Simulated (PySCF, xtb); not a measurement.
SiH2I2, SMILES I[SiH2]I.

Harmonic wavenumbers (cm⁻¹) from GFN2-xTB run with xtb 6.7.1 at its own minimum, in rising order: 76, 364, 452, 463, 603, 718, 762, 2396, 2400.

Question: What does B3LYP-D3(BJ)/def2-SVP run with PySCF give at its own minimum? (Estimate from the structure and the level; the computed values follow.)

Answer: 84, 321, 389, 496, 659, 802, 926, 2247, 2266. Paired by order, the mean absolute difference is 82 cm⁻¹ and the zero-point energies are 11.8 and 11.7 kcal/mol.
